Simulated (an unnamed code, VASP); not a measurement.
**SnGe2 in two plane-wave programs**

One calculation is typed for both programs; each brings its own data sets. How far apart do they land? The cell is generated by rule, not measured, and may not be a known phase. The cell is taken from a series of runs on this material, whose earlier steps may have relaxed, scaled, displaced or heated it; both programs get it as it stands.

Program: the unnamed code. Level of theory: plane waves, with VASP 6.6.1 beside it; PBEsol. Results are calculated unless marked as measured.

The structure was built from a prototype and need not be the compound's stable phase.

### 1. Set-up

The structure is tetragonal, space group P-42c (No. 112). The conventional cell has a = 5.946 Å, b = 5.946 Å, c = 11.892 Å, α = 90.00°, β = 90.00°, γ = 90.00°. Sn has 4 Ge at 2.58 Å nearest. Nearest to Ge lie 2 Sn at 2.58 Å. Farther neighbours are not listed.

### 2. The unnamed code: single point, PBEsol, pair 1

The unnamed code runs on its default PAW (the set named soft_2) files.

A single point takes one fixed geometry, so differences don't come from the geometry; what else differs is listed under the comparison.

The input, input.yaml:

```yaml
crystal:
  lattice:
    - [5.9457589544, 0.0, 0.0]
    - [0.0, 5.9457589544, 0.0]
    - [0.0, 0.0, 11.8915179088]
  atoms:
    - { symbol: Sn, position: [0.0, 0.0, 0.0] }
    - { symbol: Sn, position: [0.0, 0.0, 0.5] }
    - { symbol: Sn, position: [0.5, 0.5, 0.25] }
    - { symbol: Sn, position: [0.5, 0.5, 0.75] }
    - { symbol: Ge, position: [0.2761637737, 0.2238362263, 0.125] }
    - { symbol: Ge, position: [0.2238362263, 0.2761637737, 0.625] }
    - { symbol: Ge, position: [0.7238362263, 0.7761637737, 0.125] }
    - { symbol: Ge, position: [0.7761637737, 0.7238362263, 0.625] }
    - { symbol: Ge, position: [0.7238362263, 0.2238362263, 0.375] }
    - { symbol: Ge, position: [0.7761637737, 0.2761637737, 0.875] }
    - { symbol: Ge, position: [0.2761637737, 0.7761637737, 0.375] }
    - { symbol: Ge, position: [0.2238362263, 0.7238362263, 0.875] }
kpoints:
  mp_grid: { grid: [6, 6, 4] }
hamiltonian:
  xc: pbesol
scf:
  occupations: { method: methfessel_paxton, width: 0.2 }
output:
  forces: true
  stress: true
  eigenvalues: true
```

Launch:

```
$ dft run input.yaml --threads 8 --pin off --max-ram 14336MiB --backend cpu --events-out ev --progress --plain --runs-dir out
```

Numbers of over 12 decimals in the logs are rounded to 6 here.

Output:

```text
Engine: dft, aarch64-unknown-linux-gnu
Pseudopotentials: kind: paw
Pseudopotential: Sn, paw, valence charge 14, recommended cutoff 420 eV (normal), Sn.paw
Pseudopotential: Ge, paw, valence charge 14, recommended cutoff 420 eV (normal), Ge.paw
Functional definition: PBEsol
  exchange = pbesol_x
  correlation = pbesol_c
Crystal: 12 atoms, lattice volume = 420.390 Å³
Basis set: ecut = 420 eV, 8183 PW (Γ), exchange–correlation on 80×80×160 points (8 copies of the dense FFT grid, shifted against one another)
Bands: 101, of which v1, the nominal top of the filled ones, is band 84 counted from 1 (83 counted from 0)
Symmetry: 8 space group operations
Space group: P-42c (ITA 112), of the structure as read, at distance tolerance 7.5e-5 Å
k-points: 30 of 144 (time reversal used)
Non-local potential: Sn, projectors of the file, l = 0: 2, l = 1: 2, l = 2: 2, l = 3: 2
Non-local potential: Ge, projectors of the file, l = 0: 2, l = 1: 2, l = 2: 3, l = 3: 1
PAW form: soft (Blöchl's): semilocal exchange-correlation on the pseudo side does not see the compensation charge
PAW frozen core: Sn, regenerated for the run's functional, and the local potential with it (the file was generated under x = pbe(κ = 0.804, μ = 0.219515), c = pbe(β = 0.066725))
PAW frozen core: Ge, regenerated for the run's functional, and the local potential with it (the file was generated under x = pbe(κ = 0.804, μ = 0.219515), c = pbe(β = 0.066725))
PAW one-centre angular grid: Sn, 590 points (default); XC on 64 Gauss nodes
PAW one-centre angular grid: Ge, 590 points (default); XC on 64 Gauss nodes
Initial density: superposition of atomic densities (neutral atoms: chi_scale 0, normalization atom), corrected by the library's trained network
Initial wavefunctions: pseudopotential atomic-orbital guess
Functional: x = pbesol(κ = 0.804, μ = 0.123457), c = pbesol(β = 0.046)
SCF iter   1: F=—  HF=-57813.795124 eV  |F-HF|=—  |Δ(HF+E_count)|=         —  Δρ=2.15e-3  dr2=2.32e-2  ethr=1.77e-3  ⟨swp⟩=6.5  Hψ=11220  notcnv=0
preconditioner: auto → LDOS  [metal: Δε(μ)=0.023 eV  Ē_g=6.735 eV  σ=0.200 eV  W_gap=0.10  n_scr=76 (ndim 8)  ℏωp=12.5 eV  f_vac=0.061  D(μ)=8.05/eV (n_scr^D=46)  β→1.0]
SCF iter   2: F=—  HF=-57813.783342 eV  |F-HF|=—  |Δ(HF+E_count)|=   1.18e-2  S|Δr|=    0.00e0  Δρ=6.25e-4  dr2=1.93e-3  ethr=1.38e-5  ⟨swp⟩=3.0  Hψ=6805  notcnv=0
SCF iter   3: F=—  HF=-57813.783481 eV  |F-HF|=—  |Δ(HF+E_count)|=   1.39e-4  S|Δr|=    0.00e0  Δρ=3.20e-4  dr2=7.62e-4  ethr=1.15e-6  ⟨swp⟩=2.0  Hψ=5417  notcnv=0
SCF iter   4: F=—  HF=-57813.783227 eV  |F-HF|=—  |Δ(HF+E_count)|=   2.54e-4  S|Δr|=    0.00e0  Δρ=1.11e-4  dr2=1.02e-4  ethr=4.53e-7  ⟨swp⟩=2.0  Hψ=5407  notcnv=0
SCF iter   5: F=—  HF=-57813.783208 eV  |F-HF|=—  |Δ(HF+E_count)|=   1.87e-5  S|Δr|=    0.00e0  Δρ=4.31e-5  dr2=8.42e-6  ethr=6.06e-8  ⟨swp⟩=2.2  Hψ=5229  notcnv=0
SCF iter   6: F=—  HF=-57813.783357 eV  |F-HF|=—  |Δ(HF+E_count)|=   1.49e-4  S|Δr|=    0.00e0  Δρ=9.00e-6  dr2=3.56e-7  ethr=5.01e-9  ⟨swp⟩=2.0  Hψ=5409  notcnv=0
SCF iter   7: F=-57813.783357 eV  HF=-57813.783357 eV  |F-HF|=1.16e-7  |Δ(HF+E_count)|=   1.60e-7  S|Δr|=    0.00e0  Δρ=4.98e-6  dr2=8.14e-8  ethr=5.95e-11  ⟨swp⟩=11.3  Hψ=14590  notcnv=0
SCF 1 converged in 7 iterations: F = -57813.783357 eV  dr2 = 8.14e-8
  greatest PAW one-centre occupation: 0.998 electrons in one spin orbital (limit 2), on the Ge atom at site 4 (counted from 0), in its partial waves of l = 2
SCF converged after 7 iterations
Stability not checked: this state was not tested for a lower state beside it, because cold or Methfessel-Paxton smearing, or corrected tetrahedra, fill the levels in a way that the test cannot read (fill_not_monotonic; see scf.lower_state_search)
Free energy (F): -57813.783357 eV
Harris-Foulkes:  -57813.783357 eV  (|F-HF|=1.16e-7)
Internal energy: -57813.789628 eV  (E = F + TS)
E sigma→0 (E₀):  -57813.784925 eV
Entropy (-TS):   0.006271 eV (0.523 meV/atom)
Fermi energy:    5.006846 eV
--- Per-component energies (eV) ---
  E_band       = -2243.128379
  E_kinetic    = 1617.929427
  E_local      = -27328.002717  (includes V_loc(G=0)·N_el)
  E_nonlocal   = 3211.588520
  E_hartree    = 12506.800217
  E_xc         = -2101.457808
  E_vxc        = -884.208483  (∫ρ·V_xc dr)
  E_paw        = -32065.741769  (= ΣΔE_a)
  E_vpaw       = -3874.081704  (= ΣTr[D̂ρ^β])
  E_aug_tail   = 0.002708  (compensation charges beyond the density's cutoff)
  E_ewald      = -13663.391055
  E_core_change = 8.482849  (= ΣΔE_core)
  E_smearing   = 0.006271  (= −TS)
  E_closure    = -0.000000  (closes the sum)
  Σ components = -57813.783357   (vs F -57813.783357, Δ=0.00e0)
--- Forces (eV/Å), atoms counted from 1 ---
  atom   1  Sn     0.00000000     0.00000000    -0.00000000
  atom   2  Sn     0.00000000     0.00000000     0.00000000
  atom   3  Sn    -0.00000000     0.00000000     0.00000000
  atom   4  Sn    -0.00000000     0.00000000     0.00000000
  atom   5  Ge     0.52363696    -0.54333080     0.02468131
  atom   6  Ge    -0.54333080     0.52363696     0.02468131
  atom   7  Ge    -0.52363696     0.54333080     0.02468131
  atom   8  Ge     0.54333080    -0.52363696     0.02468131
  atom   9  Ge    -0.52363696    -0.54333080    -0.02468131
  atom  10  Ge     0.54333080     0.52363696    -0.02468131
  atom  11  Ge     0.52363696     0.54333080    -0.02468131
  atom  12  Ge    -0.54333080    -0.52363696    -0.02468131
  max |Σ_I F_I| component: 2.22e-16 eV/Å
--- Stress (GPa, compression-positive) ---
       -0.520089       0.000000       0.000000
        0.000000      -0.520089       0.000000
        0.000000       0.000000       0.016739
  P = ⅓ Tr σ = -0.3411 GPa (-3.411 kbar)
--- Band table (eV; the first three rows and the last of 30) ---
  k-point 0: bands = [... 80 lower, 4.3457, 4.3489, 4.3494, 5.2649, 5.2895, 5.2895, 5.3722, 5.3722, ... 13 higher]
  k-point 1: bands = [... 80 lower, 3.9458, 4.5391, 4.6368, 5.0975, 5.0975, 5.1611, 5.5728, 5.5728, ... 13 higher]
  k-point 2: bands = [... 80 lower, 4.1225, 4.1225, 5.0136, 5.0136, 5.0171, 5.0171, 5.5527, 5.5527, ... 13 higher]
  k-point 29: bands = [... 80 lower, 4.2230, 4.2230, 5.3619, 5.3619, 5.7074, 5.7074, 5.8986, 5.8986, ... 13 higher]
```

It took 26 s on 8 threads of Arm Neoverse N1, shared host; peak memory 2.2 GiB.

The column dr2 measures how far the density is from self-consistency, as an energy; F and HF (Harris–Foulkes) agree once it is small.

The run ends at a pressure of -0.34 GPa, with forces up to 0.75 eV/Å.

### 3. VASP: single point, PBEsol, pair 1

The same cell, functional, mesh and smearing now go to VASP, with its own data sets.

Lines of VASP's logs that name or quote its potential files are left out.

The input, INCAR:

```
SYSTEM = SnGe2
PREC = Accurate
ENCUT = 500
EDIFF = 1E-06
NELM = 120
ISMEAR = 1
SIGMA = 0.2
LREAL = .FALSE.
ALGO = Normal
GGA = PS
NBANDS = 104
LORBIT = 11
LWAVE = .FALSE.
LCHARG = .FALSE.
ISIF = 2
LASPH = .TRUE.
GGA_COMPAT = .FALSE.
KPAR = 2
```

The input, POSCAR:

```
SnGe2
1.0
    5.9457589544      0.0000000000      0.0000000000
    0.0000000000      5.9457589544      0.0000000000
    0.0000000000      0.0000000000     11.8915179088
Sn Ge
4 8
Direct
    0.0000000000      0.0000000000      0.0000000000
    0.0000000000      0.0000000000      0.5000000000
    0.5000000000      0.5000000000      0.2500000000
    0.5000000000      0.5000000000      0.7500000000
    0.2761637737      0.2238362263      0.1250000000
    0.2238362263      0.2761637737      0.6250000000
    0.7238362263      0.7761637737      0.1250000000
    0.7761637737      0.7238362263      0.6250000000
    0.7238362263      0.2238362263      0.3750000000
    0.7761637737      0.2761637737      0.8750000000
    0.2761637737      0.7761637737      0.3750000000
    0.2238362263      0.7238362263      0.8750000000
```

The input, KPOINTS:

```
Automatic mesh
0
Gamma
6 6 4
0 0 0
```

The projector-augmented-wave data sets are Sn_d and Ge_d (PBE family, release 64).

Launch:

```
$ mpirun -np 2 vasp_std
```

Output:

```text
[banner, memory and clock lines left out]
running    2 mpi-ranks, on    1 nodes
 distrk:  each k-point on    1 cores,    2 groups
 distr:  one band on    1 cores,    1 groups

 POSCAR found type information on POSCAR SnGe
 POSCAR found :  2 types and      12 ions
|                                                                             |
|               ----> ADVICE to this user running VASP <----                  |
|                                                                             |
|     You enforced a specific xc type in the INCAR file but a different       |
|     [... a line on the potential file left out ...]
|     I HOPE YOU KNOW WHAT YOU ARE DOING!                                     |
|                                                                             |

 LDA part: xc-table for (Slater+PW92), standard interpolation
 POSCAR, INCAR and KPOINTS ok, starting setup
 FFT: planning ... GRIDC
 FFT: planning ... GRID_SOFT
 FFT: planning ... GRID
 WAVECAR not read
 entering main loop
       N       E                     dE             d eps       ncg     rms          rms(c)
DAV:   1     0.218725914402E+04    0.21873E+04   -0.75277E+04  7736   0.333E+03
DAV:   2     0.487012602937E+03   -0.17002E+04   -0.16317E+04  6240   0.103E+03
DAV:   3     0.121462612092E+02   -0.47487E+03   -0.46061E+03  6472   0.283E+02
DAV:   4    -0.412698047071E+02   -0.53416E+02   -0.51879E+02  7152   0.104E+02
DAV:   5    -0.436710301668E+02   -0.24012E+01   -0.23785E+01  6872   0.236E+01    0.672E+00
DAV:   6    -0.433681077835E+02    0.30292E+00   -0.11657E+00  8832   0.480E+00    0.337E+00
DAV:   7    -0.432168823204E+02    0.15123E+00   -0.32853E-01  7608   0.248E+00    0.537E-01
DAV:   8    -0.432186496089E+02   -0.17673E-02   -0.53011E-02  8440   0.937E-01    0.217E-01
DAV:   9    -0.432187063900E+02   -0.56781E-04   -0.37556E-03  7624   0.338E-01    0.107E-01
DAV:  10    -0.432187258382E+02   -0.19448E-04   -0.45744E-04  8056   0.129E-01    0.265E-02
DAV:  11    -0.432187358731E+02   -0.10035E-04   -0.80934E-05  7520   0.595E-02    0.100E-02
DAV:  12    -0.432187377231E+02   -0.18501E-05   -0.76086E-06  6272   0.139E-02    0.417E-03
DAV:  13    -0.432187381175E+02   -0.39437E-06   -0.98003E-07  3920   0.708E-03
   1 F= -.43218738E+02 E0= -.43220838E+02  d E =0.629815E-02
```

Parts of OUTCAR (step 3):

```text
ion  position               nearest neighbor table
   1  0.000  0.000  0.000-   5 2.58   7 2.58  10 2.58  12 2.58
   2  0.000  0.000  0.500-   6 2.58   8 2.58   9 2.58  11 2.58
   3  0.500  0.500  0.250-   5 2.58   7 2.58   9 2.58  11 2.58
   4  0.500  0.500  0.750-   6 2.58   8 2.58  10 2.58  12 2.58
   5  0.276  0.224  0.125-   1 2.58   3 2.58
   6  0.224  0.276  0.625-   2 2.58   4 2.58
   7  0.724  0.776  0.125-   1 2.58   3 2.58
   8  0.776  0.724  0.625-   2 2.58   4 2.58
   9  0.724  0.224  0.375-   2 2.58   3 2.58
  10  0.776  0.276  0.875-   1 2.58   4 2.58
  11  0.276  0.776  0.375-   2 2.58   3 2.58
  12  0.224  0.724  0.875-   1 2.58   4 2.58

  LATTYP: Found a simple tetragonal cell.
 ALAT       =     5.9457589544
 C/A-ratio  =     2.0000000000

 Subroutine GETGRP returns: Found  8 space group operations
 (whereof  4 operations were pure point group operations)

The static configuration has the point symmetry S_4 .
 The point group associated with its full space group is D_2d.

 Found     30 irreducible k-points:

   k-points           NKPTS =     30   k-points in BZ     NKDIM =     30   number of bands    NBANDS=    104

   dimension x,y,z NGX =    48 NGY =   48 NGZ =   90
   dimension x,y,z NGXF=    96 NGYF=   96 NGZF=  180

   ENCUT  =  500.0 eV  36.75 Ry    6.06 a.u.  10.84 10.84 21.68*2*pi/ulx,y,z

   NELECT =     168.0000    total number of electrons

 k-points in reciprocal lattice and weights: Automatic mesh
   0.00000000  0.00000000  0.00000000       0.007
   0.16666667  0.00000000  0.00000000       0.028
   0.33333333  0.00000000  0.00000000       0.028
   0.50000000  0.00000000  0.00000000       0.014
   0.16666667  0.16666667  0.00000000       0.028
   0.33333333  0.16666667  0.00000000       0.056
   0.50000000  0.16666667  0.00000000       0.028
   0.33333333  0.33333333  0.00000000       0.028
   0.50000000  0.33333333  0.00000000       0.028
[...]
0.50000000  0.33333333  0.50000000       0.028
   0.50000000  0.50000000  0.50000000       0.007

 average (electrostatic) potential at core
       1-104.2197       2-104.2197       3-104.2146       4-104.2146       5 -76.5095
       6 -76.5095       7 -76.5095       8 -76.5095       9 -76.5095      10 -76.5095
      11 -76.5095      12 -76.5095

 E-fermi :   2.7450

 k-point     1 :       0.0000    0.0000    0.0000
  band No.  band energies     occupation
    ...
     79       1.0129      2.00000
     80       1.7773      2.00000
     81       2.0830      2.00003
     82       2.0868      2.00003
     83       2.0876      2.00003
     84       3.0027     -0.06977
     85       3.0277     -0.06254
     86       3.0277     -0.06254
     87       3.1099     -0.02703
     88       3.1099     -0.02703
    ...

 k-point     2 :       0.1667    0.0000    0.0000
  band No.  band energies     occupation
    ...
     81       1.7894      2.00000
     82       2.0064      2.00000
     83       2.2150      2.00115
     84       2.4107      2.03960
     85       2.7507      0.95187
     86       3.0932     -0.03360
     87       3.1596     -0.01255
     88       3.3158     -0.00041
     89       3.4989     -0.00000
     90       3.6460     -0.00000
    ...

 k-point     3 :       0.3333    0.0000    0.0000
  band No.  band energies     occupation
    ...
     81       1.6109      2.00000
     82       1.7875      2.00000
     83       2.2065      2.00094
     84       2.6391      1.77169
     85       2.7449      1.00097
     86       2.9268     -0.02588
     87       2.9711     -0.06782
     88       3.1793     -0.00884
     89       3.7398     -0.00000
     90       3.7692     -0.00000
    ...

  Total       -1.6262029     -1.6262029     -0.2148772      0.0000000      0.0000000      0.0000000
  in kB       -6.1977409     -6.1977409     -0.8189342      0.0000000      0.0000000      0.0000000
  external PRESSURE =      -4.4048053 kB  Pullay stress =       0.0000000 kB

  energy-cutoff  :      500.00
  volume of cell :      420.39
      direct lattice vectors                 reciprocal lattice vectors
     5.945758954  0.000000000  0.000000000     0.168187107  0.000000000  0.000000000
     0.000000000  5.945758954  0.000000000     0.000000000  0.168187107  0.000000000
     0.000000000  0.000000000 11.891517909     0.000000000  0.000000000  0.084093554

 POSITION                                       TOTAL-FORCE (eV/Angst)
 -----------------------------------------------------------------------------------
      0.00000      0.00000      0.00000         0.000000     -0.000000      0.000000
      0.00000      0.00000      5.94576        -0.000000     -0.000000      0.000000
      2.97288      2.97288      2.97288         0.000000     -0.000000      0.000000
      2.97288      2.97288      8.91864        -0.000000     -0.000000      0.000000
      1.64200      1.33088      1.48644         0.523278     -0.542980      0.024722
      1.33088      1.64200      7.43220        -0.542980      0.523278      0.024722
      4.30376      4.61488      1.48644        -0.523278      0.542980      0.024722
      4.61488      4.30376      7.43220         0.542980     -0.523278      0.024722
      4.30376      1.33088      4.45932        -0.523278     -0.542980     -0.024722
      4.61488      1.64200     10.40508         0.542980      0.523278     -0.024722
      1.64200      4.61488      4.45932         0.523278      0.542980     -0.024722
      1.33088      4.30376     10.40508        -0.542980     -0.523278     -0.024722
 -----------------------------------------------------------------------------------
    total drift:                                0.000000      0.000000     -0.000000

  FREE ENERGIE OF THE ION-ELECTRON SYSTEM (eV)
  ---------------------------------------------------
  free  energy   TOTEN  =       -43.2187381175 eV

  energy  without entropy=      -43.2250362662  energy(sigma->0) =      -43.22083750

 total charge
# of ion       s       p       d       tot
------------------------------------------
    1        1.212   1.154  10.021  12.388
    2        1.212   1.154  10.021  12.388
    3        1.212   1.155  10.021  12.388
    4        1.212   1.155  10.021  12.388
    5        1.256   0.929   9.981  12.166
    6        1.256   0.929   9.981  12.166
    7        1.256   0.929   9.981  12.166
    8        1.256   0.929   9.981  12.166
    9        1.256   0.929   9.981  12.166
   10        1.256   0.929   9.981  12.166
   11        1.256   0.929   9.981  12.166
   12        1.256   0.929   9.981  12.166
--------------------------------------------------
tot         14.898  12.048 119.932 146.878

[... 3 further parts left out ...]
```

The run ends at a pressure of -0.44 GPa, with forces up to 0.75 eV/Å.

### 4. Comparison

Known differences besides the potentials themselves: the cutoff is 420 eV in the unnamed code and 500 eV in VASP; the unnamed code makes its cores anew for this functional, VASP keeps those of its PBE data sets. Total energies have different zeros and are not compared.

Compared:

| quantity | unnamed code | VASP | difference |
| --- | --- | --- | --- |
| pressure (GPa) | -0.34 | -0.44 | +0.10 |

Forces on 7 of the 12 atoms, those with the largest forces and the largest differences (eV/Å; atoms numbered as in POSCAR):

| atom | unnamed code x, y, z | VASP x, y, z |
| --- | --- | --- |
| Ge5 | 0.524, -0.543, 0.025 | 0.523, -0.543, 0.025 |
| Ge7 | -0.524, 0.543, 0.025 | -0.523, 0.543, 0.025 |
| Ge8 | 0.543, -0.524, 0.025 | 0.543, -0.523, 0.025 |
| Ge9 | -0.524, -0.543, -0.025 | -0.523, -0.543, -0.025 |
| Ge10 | 0.543, 0.524, -0.025 | 0.543, 0.523, -0.025 |
| Ge11 | 0.524, 0.543, -0.025 | 0.523, 0.543, -0.025 |
| Ge12 | -0.543, -0.524, -0.025 | -0.543, -0.523, -0.025 |

The forces differ by 0.2 meV/Å r.m.s., which is 0.1 % of the r.m.s. force of 0.356 eV/Å (both taken over all components).

[end of part 1 of 2]

[Lines on the potential files, build, host, timing and source positions are cut from VASP's logs without a mark.]

[Logs are printed without paths, hosts, clocks, repeated set-up lines and the standing remarks that a program may print on its own settings, such as how far it seeks lower states.]

[Hosts, paths, dates, database ids (printed as entryN), source tags and the programs' standing remarks are cut or masked in the printed files.]

[VASP runs that did not converge can be left out without a line of their own.]
